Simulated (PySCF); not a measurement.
Ga(H)(Et)(OH) (C2H7GaO), SMILES C[CH2][GaH][OH].

The structure is a stationary point at B3LYP-D3(BJ)/def2-SVP. The structure was generated by enumeration; whether it is a known compound was not checked. Other conformers were not sampled.

The numbers are results of PySCF 2.14.0 with TDA-PBE/def2-SVPD, not measurements.

Vertical excitations. Isolated molecule, no solvent. State labels are in the subgroup Cs.

Computed lowest excited states:
```csv
state,symmetry,energy (eV),λ (nm),f,main pairs
S1,A",5.00,248,0.000,HOMO→LUMO 100 %
S2,A',5.80,214,0.022,HOMO→LUMO+1 89 %
S3,A",6.21,200,0.006,HOMO−2→LUMO 99 %
S4,A',6.27,198,0.035,HOMO−1→LUMO 77 %
S5,A",6.41,193,0.042,HOMO−1→LUMO+1 98 %
S6,A',6.67,186,0.023,HOMO→LUMO+2 88 %
S7,A',7.00,177,0.002,HOMO−3→LUMO 85 %
S8,A',7.15,173,0.097,HOMO−2→LUMO+1 70 %
S9,A",7.27,171,0.003,HOMO−1→LUMO+2 98 %
S10,A',7.29,170,0.184,"HOMO→LUMO+3 59 %, HOMO−3→LUMO 11 %"
T1,A",4.70,264,0,HOMO→LUMO 100 %
T2,A',5.21,238,0,HOMO−1→LUMO 99 %
T3,A',5.41,229,0,HOMO→LUMO+1 98 %
T4,A",5.85,212,0,HOMO−2→LUMO 95 %
```
Triplets are in the Tamm–Dancoff approximation.
